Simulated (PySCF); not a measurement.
Gas-phase reaction: COS + 2 SO2 = 3 SO + CO2

Computed with PySCF and rigid-rotor harmonic-oscillator thermochemistry at 1 bar. The comparison is the NASA 1993 polynomial table, which mixes measured and estimated data. † marks an energy on the PBE0/def2-TZVP geometry and frequencies; other levels use their own. MP2 freezes the core. Open shells (unrestricted): SO (multiplicity 3); the rest are closed-shell singlets. B3LYP is the form with VWN-RPA correlation. MP2 isn't extrapolated to the basis-set limit; its ΔH°(298 K) is 206.8 kJ in def2-SVP and 384.9 kJ in def2-TZVPP. The harmonic model lacks anharmonicity and excited electronic states, which grow with temperature; levels with a mode under 35 cm⁻¹ are left out. The table's entry may be an old estimate for SO (not checked at source).

| level | ΔH°(298 K), kJ | minus table | ΔG°(1600 K), kJ |
|---|---|---|---|
| table | 353.6 | - | 110.1 |
| B3LYP/def2-TZVP† | 274.1 | -79.5 | 29.6 |
| HF/def2-TZVP† | 33.1 | -320.5 | -211.4 |
| M06-2X/def2-TZVP† | 303.0 | -50.6 | 58.5 |
| MP2/def2-SVP† | 206.8 | -146.8 | -37.7 |
| PBE/def2-TZVP† | 324.6 | -29.0 | 80.1 |
| PBE0/def2-TZVP | 290.3 | -63.3 | 45.8 |
| ωB97M-V/def2-TZVP† | 332.9 | -20.7 | 88.5 |
| ωB97X-V/def2-TZVP† | 301.1 | -52.5 | 56.6 |
